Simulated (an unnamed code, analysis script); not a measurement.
**NaFeAs: non-collinear orders**

Do the moments of NaFeAs prefer to cant? Several patterns are started on spinors.

Calculated with the unnamed code; PBE, PAW set soft_1.

Report form: the programs' logs are mostly left out.

### 1. The starting structure

Symmetry: P4/nmm, No. 129, tetragonal system. The conventional cell has a = 3.877 Å, b = 3.877 Å, c = 7.322 Å, α = 90.00°, β = 90.00°, γ = 90.00°. Na has 5 As at 2.94 to 3.14 Å and 4 Fe at 3.26 Å nearest. Fe has 4 As at 2.49 Å and 4 Fe at 2.74 Å and 4 Na at 3.26 Å nearest. Nearest to As lie 4 Fe at 2.49 Å and 5 Na at 2.94 to 3.14 Å. Farther neighbours are not listed.

Structure file:

```cif
data_structure
_symmetry_space_group_name_H-M 'P 1'
_symmetry_Int_Tables_number 1
_cell_length_a 5.4826
_cell_length_b 5.4826
_cell_length_c 7.3222
_cell_angle_alpha 90.000
_cell_angle_beta 90.000
_cell_angle_gamma 90.000
_cell_volume 220.09
loop_
_atom_site_label
_atom_site_type_symbol
_atom_site_fract_x
_atom_site_fract_y
_atom_site_fract_z
_atom_site_occupancy
Na1 Na 0.25000 0.25000 0.35718 1
Na2 Na 0.75000 0.75000 0.35718 1
Na3 Na 0.25000 0.75000 0.64282 1
Na4 Na 0.75000 0.25000 0.64282 1
Fe5 Fe 0.50000 0.50000 0.00000 1
Fe6 Fe 0.00000 0.00000 0.00000 1
Fe7 Fe 0.00000 0.50000 0.00000 1
Fe8 Fe 0.50000 0.00000 0.00000 1
As9 As 0.25000 0.75000 0.21372 1
As10 As 0.75000 0.25000 0.21372 1
As11 As 0.25000 0.25000 0.78628 1
As12 As 0.75000 0.75000 0.78628 1
```

The cell comes from the Materials Project, a database of computed structures, and the real compound, where it exists, may take another one.

The cell of this run holds 12 atoms, 4 of them with a starting moment; values «a cell» refer to the cell of the run in question.

### 2. Two spin channels first

First a free collinear run, to see which state the typed moments lead to.

Contents of input.yaml:

```yaml
crystal:
  lattice:
    - [-3.87676772, -3.87676772, 0.0]
    - [3.87676772, -3.87676772, 0.0]
    - [0.0, 0.0, 7.32216623]
  atoms:
    - { symbol: Na, position: [0.25, 0.25, 0.3571843] }
    - { symbol: Na, position: [0.75, 0.75, 0.3571843] }
    - { symbol: Na, position: [0.25, 0.75, 0.6428157] }
    - { symbol: Na, position: [0.75, 0.25, 0.6428157] }
    - { symbol: Fe, position: [0.5, 0.5, 0.0], spin: 2.8 }
    - { symbol: Fe, position: [0.0, 0.0, 0.0], spin: 2.8 }
    - { symbol: Fe, position: [0.0, 0.5, 0.0], spin: 2.8 }
    - { symbol: Fe, position: [0.5, 0.0, 0.0], spin: 2.8 }
    - { symbol: As, position: [0.25, 0.75, 0.21371917] }
    - { symbol: As, position: [0.75, 0.25, 0.21371917] }
    - { symbol: As, position: [0.25, 0.25, 0.78628083] }
    - { symbol: As, position: [0.75, 0.75, 0.78628083] }
magnetization:
  spin_polarized: true
kpoints:
  mp_grid: { grid: [4, 4, 4] }
hamiltonian:
  xc: pbe
  pseudopotentials: { kind: paw, paw: { folder: soft_1 } }
scf:
  occupations: { method: fermi_dirac, width: 0.05 }
  max_iter: 120
  convergence: { dr2_threshold: 1.0e-08 }
  lower_state_search: "off"
output:
  write_density: true
  write_potential: true
  elf: true
  volumetric_format: npy
```

Command:

```
$ dft run input.yaml --threads 2 --pin off --max-ram 5632MiB --backend cpu --events-out ev --progress --plain --runs-dir out
```

It took 43 s on 2 threads of Arm Neoverse V1, shared host; peak memory 0.89 GiB.

Spin moment in the atom's sphere by atom:

```
atom  spin moment in the atom's sphere (μB)
 Na1                                   0.01
 Na2                                   0.01
 Na3                                   0.01
 Na4                                   0.01
 Fe5                                   2.26
 Fe6                                   2.26
 Fe7                                   2.26
 Fe8                                   2.26
 As9                                  -0.06
As10                                  -0.06
As11                                  -0.06
As12                                  -0.06
```

Tables count atoms from 1; parts of the log count from 0.

The run ends ferromagnetic, with a net moment of 8.99 μB a cell. Only this order was typed.

Spin density in the ac plane at fractional y = 0.250, with atoms of Na and As within 0.2 Å of it.

Ten even steps from '0' (-1.98 × 1e-2 e/Å³) to '9' (0.53 × 1e-2 e/Å³), each cell a mean:
```
554224556643466
421221246643466
300330035544455
302772035655565
424994246666666
655665567777777
876666788887888
888777888889888
988888899888889
998888999888889
998888899888889
888888888887888
888998888776778
777777777656567
677777764468644
566666652169612
455445541036301
565335652012102
565335654422234
675335766643466
```
Columns run along a (5.5 Å), rows up along c (7.3 Å). Atoms in or near the plane, at fractional coordinates: Na at (0.25, 0.36), Na at (0.75, 0.64), As at (0.75, 0.21), As at (0.25, 0.79).

Valence density in the ac plane at fractional y = 0.250, with atoms of Na and As within 0.2 Å of it. It is the smooth field of the valence electrons, not physical close to the nuclei.

Values in e/Å³, 20 rows by 15 columns, each cell a mean:
```
 0  0  0  0  0  0  0  0  0  0  0  0  0  0  0
 0  0  0  1  1  0  0  0  0  0  0  0  0  0  0
 0  0  1  4  4  1  0  0  0  0  0  0  0  0  0
 0  1  4 22 23  4  1  0  0  0  0  0  0  0  0
 0  1  4 23 24  4  1  0  0  0  0  0  0  0  0
 0  0  1  4  4  1  0  0  0  0  2  5  2  0  0
 0  0  0  1  1  0  0  0  0  1  9 19 10  1  0
 0  0  0  0  0  0  0  0  0  1  7 15  8  1  0
 0  0  0  0  0  0  0  0  0  0  1  3  1  0  0
 0  0  0  0  0  0  0  0  0  0  0  0  0  0  0
 0  0  0  1  1  0  0  0  0  0  0  0  0  0  0
 0  0  1  7  7  2  0  0  0  0  0  0  0  0  0
 0  0  4 17 18  4  0  0  0  0  0  0  0  0  0
 0  0  2  9  9  2  0  0  0  0  1  1  1  0  0
 0  0  0  1  1  0  0  0  0  1  7 16  7  1  0
 0  0  0  0  0  0  0  0  0  1 14 35 15  1  0
 0  0  0  0  0  0  0  0  0  1  6 14  6  1  0
 0  0  0  0  0  0  0  0  0  0  1  1  1  0  0
 0  0  0  0  0  0  0  0  0  0  0  0  0  0  0
 0  0  0  0  0  0  0  0  0  0  0  0  0  0  0
```
Columns run along a (5.5 Å), rows up along c (7.3 Å). Atoms in or near the plane, at fractional coordinates: Na at (0.25, 0.36), Na at (0.75, 0.64), As at (0.75, 0.21), As at (0.25, 0.79).

ELF in the ac plane at fractional y = 0.250, with atoms of Na and As within 0.2 Å of it. It is the smooth field of the valence electrons, not physical close to the nuclei.

Ten even steps from '0' (0.02) to '9' (0.83), each cell a mean:
```
445555443323233
566666653322233
676446764211124
774114774100014
774114772012102
687557860156510
489999840453540
279999720464640
145665410156510
000000000001000
001331002222232
005665004789974
016446106999996
205665027887887
401441047742477
510000157620167
531001357731377
432222346765676
432222344566654
333333333344433
```
Columns run along a (5.5 Å), rows up along c (7.3 Å). Atoms in or near the plane, at fractional coordinates: Na at (0.25, 0.36), Na at (0.75, 0.64), As at (0.75, 0.21), As at (0.25, 0.79).

### 3. Denser mesh

Levels at the Fermi energy are partly filled, so moments and energy differences can hang on the k-mesh, and the state is solved again on a denser one.

input.yaml, the sections that differ from step 2:

```yaml
crystal:
  lattice:
    - [-3.87676772, -3.87676772, 0.0]
    - [3.87676772, -3.87676772, 0.0]
    - [0.0, 0.0, 7.32216623]
  atoms:
    - { symbol: Na, position: [0.25, 0.25, 0.3571843] }
    - { symbol: Na, position: [0.75, 0.75, 0.3571843] }
    - { symbol: Na, position: [0.25, 0.75, 0.6428157] }
    - { symbol: Na, position: [0.75, 0.25, 0.6428157] }
    - { symbol: Fe, position: [0.5, 0.5, 0.0], spin: 2.26 }
    - { symbol: Fe, position: [0.0, 0.0, 0.0], spin: 2.26 }
    - { symbol: Fe, position: [0.0, 0.5, 0.0], spin: 2.26 }
    - { symbol: Fe, position: [0.5, 0.0, 0.0], spin: 2.26 }
    - { symbol: As, position: [0.25, 0.75, 0.21371917] }
    - { symbol: As, position: [0.75, 0.25, 0.21371917] }
    - { symbol: As, position: [0.25, 0.25, 0.78628083] }
    - { symbol: As, position: [0.75, 0.75, 0.78628083] }
kpoints:
  mp_grid: { grid: [7, 7, 6] }
basis:
  ecutwfc: 420.0
checkpoint:
  read: start
  write: ck
  compress: false
  write_wavefunctions: false
  write_every: 100000
# magnetization, hamiltonian, scf: as in step 2
# output: removed
```

Command:

```
$ dft run input.yaml --threads 4 --pin off --max-ram 11264MiB --backend cpu --events-out ev --progress --plain --runs-dir out
```

Wall time 36 s (4 threads); peak memory 1.5 GiB; 2.2 min of CPU time.

Spin moment in the atom's sphere by atom:

| atom | spin moment in the atom's sphere (μB) |
| --- | --- |
| Na1 | 0.01 |
| Na2 | 0.01 |
| Na3 | 0.01 |
| Na4 | 0.01 |
| Fe5 | 2.28 |
| Fe6 | 2.28 |
| Fe7 | 2.28 |
| Fe8 | 2.28 |
| As9 | -0.06 |
| As10 | -0.06 |
| As11 | -0.06 |
| As12 | -0.06 |

The run ends ferromagnetic, with a net moment of 9.14 μB a cell, against 8.99 μB on the first mesh.

Signs and angles in the names of the patterns follow the order of the magnetic atoms in the input, which need not be their order in space.

In the spinor runs that follow the search for lower states is off.

### 4. Start: ferro

The parallel pattern comes first.

input.yaml, the sections that differ from step 3:

```yaml
crystal:
  lattice:
    - [-3.87676772, -3.87676772, 0.0]
    - [3.87676772, -3.87676772, 0.0]
    - [0.0, 0.0, 7.32216623]
  atoms:
    - { symbol: Na, position: [0.25, 0.25, 0.3571843] }
    - { symbol: Na, position: [0.75, 0.75, 0.3571843] }
    - { symbol: Na, position: [0.25, 0.75, 0.6428157] }
    - { symbol: Na, position: [0.75, 0.25, 0.6428157] }
    - { symbol: Fe, position: [0.5, 0.5, 0.0], spin: 2.28, spin_axis: [0.0, 0.0, 1.0] }
    - { symbol: Fe, position: [0.0, 0.0, 0.0], spin: 2.28, spin_axis: [0.0, 0.0, 1.0] }
    - { symbol: Fe, position: [0.0, 0.5, 0.0], spin: 2.28, spin_axis: [0.0, 0.0, 1.0] }
    - { symbol: Fe, position: [0.5, 0.0, 0.0], spin: 2.28, spin_axis: [0.0, 0.0, 1.0] }
    - { symbol: As, position: [0.25, 0.75, 0.21371917] }
    - { symbol: As, position: [0.75, 0.25, 0.21371917] }
    - { symbol: As, position: [0.25, 0.25, 0.78628083] }
    - { symbol: As, position: [0.75, 0.75, 0.78628083] }
magnetization:
  noncollinear: true
# kpoints, hamiltonian, scf, basis: as in step 3
# checkpoint: removed
```

Command:

```
$ dft run input.yaml --threads 2 --pin off --max-ram 5632MiB --backend cpu --events-out ev --progress --plain --runs-dir out
```

It took 9 min on 2 threads; peak memory 2.9 GiB.

It ends ferromagnetic; the largest site carries 2.28 μB.

Spin moment in the atom's sphere by atom:

```csv
atom,x (μB),y (μB),z (μB),size
Na1,0.00,0.00,0.01,0.01
Na2,0.00,0.00,0.01,0.01
Na3,0.00,0.00,0.01,0.01
Na4,0.00,0.00,0.01,0.01
Fe5,0.00,0.00,2.28,2.28
Fe6,0.00,0.00,2.28,2.28
Fe7,0.00,0.00,2.28,2.28
Fe8,0.00,0.00,2.28,2.28
As9,0.00,0.00,-0.06,0.06
As10,0.00,0.00,-0.06,0.06
As11,0.00,0.00,-0.06,0.06
As12,0.00,0.00,-0.06,0.06
```

### 5. Start: collinear +-+-

A symmetric pattern; a run keeps it where it is stationary.

input.yaml, the sections that differ from step 4:

```yaml
crystal:
  lattice:
    - [-3.87676772, -3.87676772, 0.0]
    - [3.87676772, -3.87676772, 0.0]
    - [0.0, 0.0, 7.32216623]
  atoms:
    - { symbol: Na, position: [0.25, 0.25, 0.3571843] }
    - { symbol: Na, position: [0.75, 0.75, 0.3571843] }
    - { symbol: Na, position: [0.25, 0.75, 0.6428157] }
    - { symbol: Na, position: [0.75, 0.25, 0.6428157] }
    - { symbol: Fe, position: [0.5, 0.5, 0.0], spin: 2.28, spin_axis: [0.0, 0.0, 1.0] }
    - { symbol: Fe, position: [0.0, 0.0, 0.0], spin: 2.28, spin_axis: [0.0, 0.0, -1.0] }
    - { symbol: Fe, position: [0.0, 0.5, 0.0], spin: 2.28, spin_axis: [0.0, 0.0, 1.0] }
    - { symbol: Fe, position: [0.5, 0.0, 0.0], spin: 2.28, spin_axis: [0.0, 0.0, -1.0] }
    - { symbol: As, position: [0.25, 0.75, 0.21371917] }
    - { symbol: As, position: [0.75, 0.25, 0.21371917] }
    - { symbol: As, position: [0.25, 0.25, 0.78628083] }
    - { symbol: As, position: [0.75, 0.75, 0.78628083] }
output:
  write_density: true
  write_potential: true
  elf: true
  volumetric_format: npy
# kpoints, hamiltonian, scf, basis, magnetization: as in step 4
```

The job ended after 13 min (2 threads; peak memory 3.9 GiB; 26 min of CPU time).

It ends antiferromagnetic; the largest site carries 2.35 μB.

Spin moment in the atom's sphere by atom:

| atom | x (μB) | y (μB) | z (μB) | size |
| --- | --- | --- | --- | --- |
| Na1 | 0.00 | 0.00 | 0.00 | 0.00 |
| Na2 | 0.00 | 0.00 | 0.00 | 0.00 |
| Na3 | 0.00 | 0.00 | 0.00 | 0.00 |
| Na4 | 0.00 | 0.00 | 0.00 | 0.00 |
| Fe5 | 0.00 | 0.00 | 2.35 | 2.35 |
| Fe6 | 0.00 | 0.00 | -2.35 | 2.35 |
| Fe7 | 0.00 | 0.00 | 2.35 | 2.35 |
| Fe8 | 0.00 | 0.00 | -2.35 | 2.35 |
| As9 | 0.00 | 0.00 | 0.00 | 0.00 |
| As10 | 0.00 | 0.00 | 0.00 | 0.00 |
| As11 | 0.00 | 0.00 | 0.00 | 0.00 |
| As12 | 0.00 | 0.00 | 0.00 | 0.00 |

### 6. Start: 90 degrees in a plane

input.yaml, the sections that differ from step 5:

```yaml
crystal:
  lattice:
    - [-3.87676772, -3.87676772, 0.0]
    - [3.87676772, -3.87676772, 0.0]
    - [0.0, 0.0, 7.32216623]
  atoms:
    - { symbol: Na, position: [0.25, 0.25, 0.3571843] }
    - { symbol: Na, position: [0.75, 0.75, 0.3571843] }
    - { symbol: Na, position: [0.25, 0.75, 0.6428157] }
    - { symbol: Na, position: [0.75, 0.25, 0.6428157] }
    - { symbol: Fe, position: [0.5, 0.5, 0.0], spin: 2.28, spin_axis: [1.0, 0.0, 0.0] }
    - { symbol: Fe, position: [0.0, 0.0, 0.0], spin: 2.28, spin_axis: [0.0, 1.0, 0.0] }
    - { symbol: Fe, position: [0.0, 0.5, 0.0], spin: 2.28, spin_axis: [-1.0, 0.0, 0.0] }
    - { symbol: Fe, position: [0.5, 0.0, 0.0], spin: 2.28, spin_axis: [0.0, -1.0, 0.0] }
    - { symbol: As, position: [0.25, 0.75, 0.21371917] }
    - { symbol: As, position: [0.75, 0.25, 0.21371917] }
    - { symbol: As, position: [0.25, 0.25, 0.78628083] }
    - { symbol: As, position: [0.75, 0.75, 0.78628083] }
# kpoints, hamiltonian, scf, basis, magnetization: as in step 5
# output: removed
```

It took 19 min on 2 threads; peak memory 4 GiB.

It ends antiferromagnetic; the largest site carries 2.35 μB.

Spin moment in the atom's sphere by atom:

| atom | x (μB) | y (μB) | z (μB) | size |
| --- | --- | --- | --- | --- |
| Na1 | 0.00 | 0.00 | 0.00 | 0.00 |
| Na2 | 0.00 | 0.00 | 0.00 | 0.00 |
| Na3 | 0.00 | 0.00 | 0.00 | 0.00 |
| Na4 | 0.00 | 0.00 | 0.00 | 0.00 |
| Fe5 | 1.66 | -1.67 | 0.00 | 2.35 |
| Fe6 | -1.67 | 1.66 | 0.00 | 2.35 |
| Fe7 | -1.66 | 1.67 | 0.00 | 2.35 |
| Fe8 | 1.67 | -1.66 | 0.00 | 2.35 |
| As9 | 0.00 | 0.00 | 0.00 | 0.00 |
| As10 | 0.00 | 0.00 | 0.00 | 0.00 |
| As11 | 0.00 | 0.00 | 0.00 | 0.00 |
| As12 | 0.00 | 0.00 | 0.00 | 0.00 |

### 7. Start: tetrahedral

input.yaml, the sections that differ from step 6:

```yaml
crystal:
  lattice:
    - [-3.87676772, -3.87676772, 0.0]
    - [3.87676772, -3.87676772, 0.0]
    - [0.0, 0.0, 7.32216623]
  atoms:
    - { symbol: Na, position: [0.25, 0.25, 0.3571843] }
    - { symbol: Na, position: [0.75, 0.75, 0.3571843] }
    - { symbol: Na, position: [0.25, 0.75, 0.6428157] }
    - { symbol: Na, position: [0.75, 0.25, 0.6428157] }
    - { symbol: Fe, position: [0.5, 0.5, 0.0], spin: 2.28, spin_axis: [0.57735, 0.57735, 0.57735] }
    - { symbol: Fe, position: [0.0, 0.0, 0.0], spin: 2.28, spin_axis: [0.57735, -0.57735, -0.57735] }
    - { symbol: Fe, position: [0.0, 0.5, 0.0], spin: 2.28, spin_axis: [-0.57735, 0.57735, -0.57735] }
    - { symbol: Fe, position: [0.5, 0.0, 0.0], spin: 2.28, spin_axis: [-0.57735, -0.57735, 0.57735] }
    - { symbol: As, position: [0.25, 0.75, 0.21371917] }
    - { symbol: As, position: [0.75, 0.25, 0.21371917] }
    - { symbol: As, position: [0.25, 0.25, 0.78628083] }
    - { symbol: As, position: [0.75, 0.75, 0.78628083] }
# kpoints, hamiltonian, scf, basis, magnetization: as in step 6
```

Elapsed: 8.4 min, on 2 threads; peak memory 2.9 GiB; 17 min of CPU time.

It ends non-coplanar compensated; the largest site carries 2.21 μB.

Spin moment in the atom's sphere by atom:

| atom | x (μB) | y (μB) | z (μB) | size |
| --- | --- | --- | --- | --- |
| Na1 | 0.00 | 0.00 | 0.00 | 0.00 |
| Na2 | 0.00 | 0.00 | 0.00 | 0.00 |
| Na3 | 0.00 | 0.00 | 0.00 | 0.00 |
| Na4 | 0.00 | 0.00 | 0.00 | 0.00 |
| Fe5 | 0.89 | 1.43 | 1.43 | 2.21 |
| Fe6 | 0.89 | -1.43 | -1.43 | 2.21 |
| Fe7 | -0.89 | 1.43 | -1.43 | 2.21 |
| Fe8 | -0.89 | -1.43 | 1.43 | 2.21 |
| As9 | 0.00 | 0.00 | 0.00 | 0.00 |
| As10 | 0.00 | 0.00 | 0.00 | 0.00 |
| As11 | 0.00 | 0.00 | 0.00 | 0.00 |
| As12 | 0.00 | 0.00 | 0.00 | 0.00 |

[end of part 1 of 2]

[Logs and program files are shortened in this print: banners, set-up blocks, solver, clock and traceback lines can be left out without a mark of their own.]

[Logs are printed without paths, hosts, clocks, repeated set-up lines and the standing remarks that a program may print on its own settings, such as how far it seeks lower states.]

[Hosts, paths, dates, database ids (printed as entryN), source tags and the programs' standing remarks are cut or masked in the printed files.]
